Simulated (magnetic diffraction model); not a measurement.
**Sr2FePO6: what an assumed order does to the neutron pattern**

Space group P4_2/nnm (no. 134, origin choice 1), a = 5.6620 Å, c = 7.8840 Å.

```
site  atom       x       y       z
  4d    Sr       0     1/2     1/4
  2a    Fe       0       0       0
  2b     P     1/2     1/2       0
  8m     O  0.2466  0.2466  0.5029
  4g     O     1/2     1/2  0.2523
```

The compound is invented for this exercise: a known structure type with other elements, its cell scaled to their sizes and not relaxed.

Only Fe is taken to order (form factors of Fe3+); orders and moment sizes are assumed, and not adapted to the symmetry. Radiation: neutrons of λ = 2.41 Å, 3° to 85°; isotropic B of 0.39 Å² (Sr), 0.43 Å² (Fe), 0.56 Å² (P) and 0.69 Å² (O). The intensities are simulated: I ∝ L Σ (|F_N|² + |F_M⊥|²) for unpolarised neutrons, with F_M = 2.695 fm/μB × Σ f(s) S exp(2πi Q·r) exp(−B s²) at Q = H ± k (one set where k and −k are equivalent), only the part normal to Q counting and L = 1/(sin²θ cos θ). For collinear order S is the moment m, which repeats by lattice and centring translations R with the sign exp(−2πi k·R). Form factors are spin-only for 3d ions and dipole or tabulated for f ions, scattering lengths are Sears's of 1992, and absorption is left out. A label names one of the reflections at its angle. The strongest nuclear line in the range is 100, and lines under 0.2 are left out.

Assume the order k = (0 0 0), collinear moments along [010], 4.24 μB on Fe; signs + at (0, 0, 0), + at (1/2, 1/2, 1/2).

Predict the pattern, nuclear and magnetic parts apart.

| 2θ (°) | index | nuclear | magnetic |
| --- | --- | --- | --- |
| 30.38 | (1 0 1) | 3.7 | 16.6 |
| 35.03 | (1 1 0) | 12.9 | 4.5 |
| 35.60 | (0 0 2) | 6.2 | 4.3 |
| 50.38 | (2 0 0) | 13.5 | 1.8 |
| 50.81 | (1 1 2) | 26.5 | 5.3 |
| 59.98 | (2 1 1) | 3.5 | 4.9 |
| 60.73 | (1 0 3) | 0.8 | 4.0 |
| 63.21 | (2 0 2) | 72.8 | 2.6 |
| 74.02 | (2 2 0) | 100.0 | 0.6 |
| 75.38 | (0 0 4) | 48.7 | 0.6 |
| 82.07 | (3 0 1) | 1.6 | 1.0 |
| 82.73 | (2 1 3) | 1.7 | 2.6 |
| 84.60 | (3 1 0) | 6.0 | 0.8 |
| 84.93 | (2 2 2) | 6.0 | 1.0 |

The strongest magnetic line in the range is (1 0 1) at 30.38° (16.6). On top of the Lorentz factor, which all lines share, magnetic lines fade with angle because f falls: for Fe3+ it is 0.92, 0.72, 0.50 and 0.17 at sin θ/λ = 0.1, 0.2, 0.3 and 0.5 Å⁻¹, while nuclear lengths stay constant. The net moment is 8.48 μB a primitive cell.

[Logs are printed without paths, hosts, clocks, repeated set-up lines and the standing remarks that a program may print on its own settings, such as how far it seeks lower states.]
